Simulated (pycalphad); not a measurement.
An equivalent pycalphad script:

```python
from pycalphad import Database, equilibrium, calculate, variables as v
import numpy as np
db = Database('COST507.tdb')
comps = ['AL', 'MG', 'LI', 'VA']
phases = ['AL12MG17', 'AL2LI3', 'AL4LI9', 'ALLI', 'ALLIMG_TAU', 'ALMG_BETA', 'ALMG_EPS', 'ALMG_GAMMA', 'BCC_A2', 'FCC_A1', 'HCP_A3', 'LIQUID']
eq = equilibrium(db, comps, phases, {v.X('MG'): 0.0034, v.X('LI'): 0.0142, v.T: np.arange(1100, 349, -20), v.P: 101325, v.N: 1}, output=['HM', 'SM'])
```

All values are pycalphad results on the COST 507 light-alloy database (1999) (1 atm), not direct measurements. These are 1990s assessments: newer ones move some temperatures and phases. Amounts are mole fractions of atoms. Kinetics are ignored, which matters at the lower temperatures.

Results at three of the temperatures:

```
T = 1020.00 K, P = 101325 Pa, N = 1 mol of atoms
G = -45208 J/mol, H = 31202 J/mol, S = 74.91 J/(mol K)  (SER reference)
chemical potentials (J/mol): Al -44299, Mg -99425, Li -95083
phase             fraction      x(Al)      x(Mg)      x(Li)
LIQUID              1.0000     0.9824     0.0034     0.0142
```

```
T = 900.00 K, P = 101325 Pa, N = 1 mol of atoms
G = -36812 J/mol, H = 16705 J/mol, S = 59.46 J/(mol K)  (SER reference)
chemical potentials (J/mol): Al -35995, Mg -76536, Li -83813
phase             fraction      x(Al)      x(Mg)      x(Li)
FCC_A1              1.0000     0.9824     0.0034     0.0142
```

```
T = 820.00 K, P = 101325 Pa, N = 1 mol of atoms
G = -32173 J/mol, H = 14140 J/mol, S = 56.48 J/(mol K)  (SER reference)
chemical potentials (J/mol): Al -31403, Mg -67485, Li -77036
phase             fraction      x(Al)      x(Mg)      x(Li)
FCC_A1              1.0000     0.9824     0.0034     0.0142
```

Changes of the phase set, refined by bisection:

```json
[
 {"T (°C)": "659.4", "phases above": "LIQUID", "phases below": "FCC_A1 + LIQUID"},
 {"T (°C)": "655.9", "phases above": "FCC_A1 + LIQUID", "phases below": "FCC_A1"},
 {"T (°C)": "155.0", "phases above": "FCC_A1", "phases below": "ALLI + FCC_A1"}
]
```

Database names, with the compositions (at.%) that they take in these runs: ALLI: Al 52 Li 47. FCC_A1 is fcc.
